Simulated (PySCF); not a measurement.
H2AlClS (SMILES [SH][AlH][Cl]), singlet, at a GFN2-xTB geometry (such geometries of metal compounds can be far from the true shape), atoms displaced at random by about 0.03 Å a coordinate; R2SCAN/def2-SVP, gradient (PySCF).

PySCF was given this input:
```python
from pyscf import gto, scf, dft

mol = gto.M(
    atom='''
Al    0.39722973    0.20019550   -0.59395431
Cl   -1.56411102    0.45055300   -0.72834115
H     1.24400811    0.44283581   -1.72954579
S     1.34804440   -0.53731304    1.26412559
H     0.13885905   -0.66600049    1.91293060
''',
    basis='def2-svp',
    verbose=4,
)

mf = dft.RKS(mol)
mf.xc = 'r2scan'
mf.conv_tol = 1e-4
mf.kernel()
g = mf.nuc_grad_method()
grad = g.kernel()
```

It wrote (shortened):

```
PySCF version 2.14.0

[INPUT] verbose = 4
[INPUT] num. atoms = 5
[INPUT] num. electrons = 48
[INPUT] charge = 0
[INPUT] spin (= nelec alpha-beta = 2S) = 0
[INPUT] symmetry False subgroup None
[INPUT] Mole.unit = angstrom
[INPUT] Symbol           X                Y                Z      unit          X                Y                Z       unit  Magmom
[INPUT]  1 Al     0.397229730000   0.200195500000  -0.593954310000 AA    0.750655398235   0.378314666370  -1.122410976405 Bohr   0.0
[INPUT]  2 Cl    -1.564111020000   0.450553000000  -0.728341150000 AA   -2.955741456214   0.851421774601  -1.376365298751 Bohr   0.0
[INPUT]  3 H      1.244008110000   0.442835810000  -1.729545790000 AA    2.350834624638   0.836838399050  -3.268367862995 Bohr   0.0
[INPUT]  4 S      1.348044400000  -0.537313040000   1.264125590000 AA    2.547434719754  -1.015374488757   2.388851152154 Bohr   0.0
[INPUT]  5 H      0.138859050000  -0.666000490000   1.912930600000 AA    0.262405574417  -1.258558524926   3.614914929300 Bohr   0.0

nuclear repulsion = 170.060028411232
number of shells = 30
number of NR pGTOs = 122
number of NR cGTOs = 64
basis = def2-svp
ecp = {}

******** <class 'pyscf.dft.rks.RKS'> ********
method = RKS
initial guess = minao
damping factor = 0
level_shift factor = 0
DIIS = <class 'pyscf.scf.diis.CDIIS'>
diis_start_cycle = 1
diis_space = 8
diis_damp = 0
SCF conv_tol = 0.0001
SCF conv_tol_grad = None
SCF max_cycles = 50
direct_scf = True
direct_scf_tol = 1e-13
XC library pyscf.dft.libxc version 7.1.2
    S. Lehtola, C. Steigemann, M. J. T. Oliveira, and M. A. L. Marques,  SoftwareX 7, 1–5 (2018)
XC functionals = r2scan
    J. W. Furness, A. D. Kaplan, J. Ning, J. P. Perdew, and J. Sun,  J. Phys. Chem. Lett. 11, 8208–8215 (2020)
    J. W. Furness, A. D. Kaplan, J. Ning, J. P. Perdew, and J. Sun,  J. Phys. Chem. Lett. 11, 9248–9248 (2020)
    J. W. Furness, A. D. Kaplan, J. Ning, J. P. Perdew, and J. Sun,  J. Phys. Chem. Lett. 11, 8208–8215 (2020)
    J. W. Furness, A. D. Kaplan, J. Ning, J. P. Perdew, and J. Sun,  J. Phys. Chem. Lett. 11, 9248–9248 (2020)
radial grids:
    Treutler-Ahlrichs [JCP 102, 346 (1995); DOI:10.1063/1.469408] (M4) radial grids

becke partition: Becke, JCP 88, 2547 (1988); DOI:10.1063/1.454033
pruning grids: <function nwchem_prune>
grids dens level: 3
symmetrized grids: False
atomic radii adjust function: <function treutler_atomic_radii_adjust>
small_rho_cutoff = 0
Set gradient conv threshold to 0.01
Initial guess from minao.
tot grids = 76560
init E= -1101.77681264511
  HOMO = -0.304788182965132  LUMO = -0.0754818769913168  gap/eV = 6.23974
cycle= 1 E= -1101.66401928123  delta_E= 0.113  |g|= 0.308  |ddm|= 2.26
  HOMO = -0.213323361157391  LUMO = -0.050709677169102  gap/eV = 4.42494
cycle= 2 E= -1101.64793755083  delta_E= 0.0161  |g|= 0.376  |ddm|= 0.909
  HOMO = -0.253989378536083  LUMO = -0.0467760744976053  gap/eV = 5.63856
cycle= 3 E= -1101.69282183778  delta_E= -0.0449  |g|= 0.0541  |ddm|= 0.562
  HOMO = -0.249260347731718  LUMO = -0.0519879746242053  gap/eV = 5.36805
cycle= 4 E= -1101.69391726188  delta_E= -0.0011  |g|= 0.0128  |ddm|= 0.0934
  HOMO = -0.250507485712397  LUMO = -0.0515434357783469  gap/eV = 5.41409
cycle= 5 E= -1101.69396831188  delta_E= -5.1e-05  |g|= 0.00329  |ddm|= 0.0217
  HOMO = -0.249966997565013  LUMO = -0.0513073634472954  gap/eV = 5.40580
Extra cycle  E= -1101.69396751896  delta_E= 7.93e-07  |g|= 0.00376  |ddm|= 0.0099
converged SCF energy = -1101.69396751896

******** <class 'pyscf.grad.rks.Gradients'> for <class 'pyscf.dft.rks.RKS'> ********
unit = Eh/Bohr
grid_response = False
--------------- RKS gradients ---------------
         x                y                z
0 Al    -0.0284140376     0.0186827362    -0.0458761836
1 Cl     0.0526713442    -0.0065903217     0.0017529292
2 H    -0.0295186809    -0.0092053011     0.0387506417
3 S     0.0162285824    -0.0018064587     0.0007892919
4 H    -0.0111742940    -0.0010360932     0.0046164741
----------------------------------------------
```
